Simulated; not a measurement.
Job for the program: R-CCSD(T)/cc-pV(D+d)Z on CH6Si2 (SMILES C[Si][SiH3]), a point of a torsion scan. Files ending in .json are basis or fitting sets from the Basis Set Exchange.

Input for the program:
```yaml
crystal:
  periodic: [false, false, false]
  atoms:
    - {symbol: C, position_ang: [1.75995663, -0.03533890, 0.04930426]}
    - {symbol: Si, position_ang: [0.23281121, 0.68821042, -0.88238716]}
    - {symbol: Si, position_ang: [-1.40830251, -0.91228263, -0.78878163]}
    - {symbol: H, position_ang: [2.30065539, -0.72189556, -0.60073477]}
    - {symbol: H, position_ang: [2.46178746, 0.74531750, 0.33677546]}
    - {symbol: H, position_ang: [1.48960191, -0.57987730, 0.95313909]}
    - {symbol: H, position_ang: [-1.42124698, -2.26798545, -0.20850010]}
    - {symbol: H, position_ang: [-1.83371947, -1.13227365, -2.18444391]}
    - {symbol: H, position_ang: [-2.55028458, -0.24786960, -0.12982380]}
basis:
  gaussian:
    orbitals: cc-pV_D+d_Z.json
magnetization: {spin_polarized: false}
correlation: {method: ccsd_t, electrons: outside_noble_gas}
scf: {lower_state_search: off}
```

Program output:

```
WARN dft: RAYON_NUM_THREADS=1 ignored (pool sized by the plan → 1); use --threads N
Functional definition: HF
these checks for a lower state are left out or cut short: stability, starts, cluster_reference, orbital_swaps, neighbouring_geometries, increment
integrals: 0.10 GiB planned
902 factors; integrals over basis functions are off by at most 1.1e-3 eV
mean field: 0.23 GiB planned
mean field evaluation 1: about -16846.2245 eV, gradient 2.3e1 eV
mean field evaluation 2: about -16846.2647 eV, gradient 2.3e1 eV
mean field evaluation 4: about -16848.2054 eV, gradient 2.7e0 eV
mean field evaluation 8: about -16848.2542 eV, gradient 1.2e-1 eV
mean field -16848.25436849 eV, -619.1619278849 hartree, gradient 3.4e-6 eV, S^2 0.000000; 0 other end points of the search recorded, 0 dependent functions left out
11 core orbitals not correlated
reference -16848.25436849 eV, -619.1619278849 hartree; 9, 9 occupied and 70, 70 virtual orbitals, 902 factors
second order -9.05510712 eV of doubles, -0.00000000 eV of singles
coupled cluster: 0.25 GiB planned
cycle   1  -10.20453393 eV  change    -1.1e0 eV  update   9.0e-2
cycle   2  -10.65586003 eV  change   -4.5e-1 eV  update   3.4e-2
cycle   3  -10.69795173 eV  change   -4.2e-2 eV  update   1.2e-2
cycle   4  -10.69367667 eV  change    4.3e-3 eV  update   5.2e-3
cycle   5  -10.69303713 eV  change    6.4e-4 eV  update   1.8e-3
cycle   6  -10.69299966 eV  change    3.7e-5 eV  update   7.4e-4
cycle   7  -10.69305693 eV  change   -5.7e-5 eV  update   2.8e-4
cycle   8  -10.69316196 eV  change   -1.1e-4 eV  update   1.0e-4
cycle   9  -10.69316570 eV  change   -3.7e-6 eV  update   4.2e-5
cycle  10  -10.69316133 eV  change    4.4e-6 eV  update   1.7e-5
perturbative correction -0.31164486 eV, -0.0114527375 hartree
Total energy: -16859.25917468 eV, -619.5663470531 hartree
Checks for a lower state left out: stability, starts, cluster_reference, orbital_swaps, neighbouring_geometries, increment
```

Self-consistency was reached.

Cost: around 4 core-seconds (rough).
